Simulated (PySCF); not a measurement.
Gas-phase reaction: BH₂F + 2 O = BF(OH)₂

Energies from PySCF, thermal terms from the rigid-rotor harmonic-oscillator model, ideal gas at 1 bar. † marks an energy on the PBE0/def2-TZVP geometry and frequencies. CCSD(T) freezes the core. Open shells (unrestricted): O (multiplicity 3, electronic degeneracy 9); the rest are closed-shell singlets. Spin-orbit splitting is ignored; it lowers the true energy and changes the entropy of O. BH₂F, BF(OH)₂: computed as isolated molecules; such fragments, hydroxides, amides, oligomers or adducts are transient or little studied in the gas. CCSD(T) isn't extrapolated to the basis-set limit; its ΔH°(298 K) is -1153.7 kJ in def2-SVP and -1194.2 kJ in def2-TZVPP. The harmonic model lacks anharmonicity and excited electronic states, which grow with temperature; levels with a mode under 35 cm⁻¹ are left out. Internal rotation in BF(OH)₂ is treated as a harmonic vibration of one conformer, which makes the entropy rough.

ΔH° and ΔS° at 298 K: BLYP/def2-TZVP† -1217 kJ, -270 J/K; CCSD(T)/def2-SVP† -1154 kJ, -270 J/K; CCSD(T)/def2-TZVPP† -1194 kJ, -270 J/K.

Q: With the heat capacities included, give log10 K (1 bar) at 600, 1000, 1800, 2000, 2500 K from BLYP/def2-TZVP†, CCSD(T)/def2-SVP†, CCSD(T)/def2-TZVPP†.

A: 
```csv
T (K),BLYP/def2-TZVP†,CCSD(T)/def2-SVP†,CCSD(T)/def2-TZVPP†
600,91.7,86.2,89.8
1000,49.3,46.0,48.1
1800,21.0,19.2,20.3
2000,17.5,15.8,16.9
2500,11.1,9.8,10.6
```
